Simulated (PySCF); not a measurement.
In(H)2(OtBu), SMILES CC(C)(C)[O][InH2] (C4H11InO) (GFN2-xTB optimised geometry):

```
17

In    -1.950     0.615     0.000
H     -2.987    -0.750    -0.002
H     -2.506     2.215     0.000
O     -0.002     0.615     0.000
C      0.839    -0.508     0.007
C      0.584    -1.370    -1.234
C      2.285     0.005    -0.003
C      0.593    -1.345     1.268
H      1.267    -2.215    -1.270
H      0.716    -0.763    -2.129
H     -0.447    -1.738    -1.208
H      2.448     0.610    -0.891
H      2.987    -0.825     0.002
H      2.455     0.627     0.872
H     -0.438    -1.714     1.257
H      0.732    -0.721     2.150
H      1.277    -2.189     1.316
```

Level of theory: CAM-B3LYP/def2-SVP, def2 effective core potentials past Kr in PySCF.

Problem. What are the frontier orbital energies and the dipole moment?

Solution. HOMO-2 -9.65 eV, HOMO-1 -8.78 eV, HOMO -8.78 eV, LUMO -0.50 eV, LUMO+1 1.08 eV; dipole moment 1.33 D.

On the same geometry PBE/def2-SVP, def2 effective core potentials past Kr (PySCF) gives HOMO-2 -7.04 eV, HOMO-1 -6.05 eV, HOMO -5.97 eV, LUMO -2.03 eV, LUMO+1 -0.84 eV; dipole moment 1.19 D.
